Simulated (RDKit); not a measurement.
Relaxed torsion scan: SMILES CC/C=C\c1ccccc1. Scanned: dihedral C1–C2–C3–C4 and dihedral C3–C4–C5–C6; all other coordinates were relaxed at GFN2-xTB. Points at φ and −φ are mirror images. Heavy atoms are numbered in the order of the SMILES CC/C=C\c1ccccc1, hydrogens after them in the order of the atoms that carry them; the mirror image has the same energies with the sign of each dihedral reversed.

Computed with UFF // GFN2-xTB in RDKit.

Energy in kcal/mol above the lowest grid point; x is the dihedral C1–C2–C3–C4 (°), y the dihedral C3–C4–C5–C6 (°).

```
y \ x  -150  -120  -90   -60   -30     0    30    60   90   120  150  180
-----  ----  ----  ---  ----  ----  ----  ----  ----  ---  ----  ---  ---
180     7.5  14.4  8.5   7.5  14.0  25.5  14.0   7.5  8.5  14.4  7.5  4.8
150     1.7   2.9  4.5   3.1   8.8  14.0  17.7  11.8  4.8   2.6  5.1  3.6
120     0.8   1.4  1.0   0.5   7.3  11.1  11.1   7.6  3.8   1.2  1.9  0.0
90      2.3   2.4  1.5   4.0   8.6  10.4   8.4   3.5  1.5   2.4  2.3  0.7
60      1.8   1.1  3.8   8.9  12.0  11.5   7.2   0.4  1.0   1.3  0.6  0.0
30      6.5   3.3  4.9  12.2  20.6  15.7   9.8   3.5  5.8   3.7  1.9  3.7
0       8.2  17.8  8.7   7.8  16.2  34.0  16.2   7.8  8.7  17.8  8.2  4.8
-30     1.9   3.7  5.8   3.5   9.8  15.7  20.6  12.2  4.9   3.3  6.5  3.7
-60     0.6   1.3  1.0   0.4   7.2  11.5  12.0   8.9  3.8   1.1  1.8  0.0
-90     2.3   2.4  1.5   3.5   8.4  10.4   8.6   4.0  1.5   2.4  2.3  0.7
-120    1.9   1.2  3.8   7.6  11.1  11.1   7.3   0.5  1.0   1.4  0.8  0.0
-150    5.1   2.6  4.8  11.8  17.7  14.0   8.8   3.1  4.5   2.9  1.7  3.6
```

The six lowest points that lie below all their neighbours on the grid: x = 180, y = -120 (0.0 kcal/mol); x = 180, y = 120 (0.0 kcal/mol); x = 180, y = -60 (0.0 kcal/mol); x = 180, y = 60 (0.0 kcal/mol); x = -60, y = -60 (0.4 kcal/mol); x = 60, y = 60 (0.4 kcal/mol). The lowest path on the grid from the first to the second passes x = 180, y = 0 at 4.8 kcal/mol.
